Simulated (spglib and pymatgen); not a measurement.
```cif
data_Mg20Pd40Si64
_chemical_formula_sum 'Mg20 Si64 Pd40'
_space_group_name_H-M_alt 'F-43m'
_space_group_IT_number 216
_space_group_name_Hall 'F -4 2 3'
_cell_length_a 12.58280
_cell_length_b 12.58280
_cell_length_c 12.58280
_cell_angle_alpha 90.000
_cell_angle_beta 90.000
_cell_angle_gamma 90.000
loop_
_atom_site_label
_atom_site_type_symbol
_atom_site_symmetry_multiplicity
_atom_site_Wyckoff_symbol
_atom_site_fract_x
_atom_site_fract_y
_atom_site_fract_z
_atom_site_occupancy
Mg1 Mg 16 e 0.40335 0.40335 0.40335 1
Mg2 Mg 4 d 0.75000 0.75000 0.75000 1
Si1 Si 48 h 0.06623 0.06623 0.79510 1
Si2 Si 16 e 0.17836 0.17836 0.17836 1
Pd1 Pd 24 g 0.01388 0.25000 0.25000 1
Pd2 Pd 16 e 0.62298 0.62298 0.62298 1
```

Problem. How many optical modes are there at Γ, of which symmetry, and which show in IR and Raman spectra?

Solution. Point group -43m, 31 atoms in the primitive cell, 93 modes. Γ = 6A1 + A2 + 7E + 9T1 + 15T2. Acoustic: T2. IR active: 14T2. Raman active: 6A1 + 7E + 14T2. Silent: A2 + 9T1. (Labels as in phonopy's character tables, standard setting.)

The structure is the DFT-relaxed one (GGA, GGA+U or r2SCAN) of Materials Project entry mp-634984. (spglib and pymatgen; tolerance 0.01 Å.)
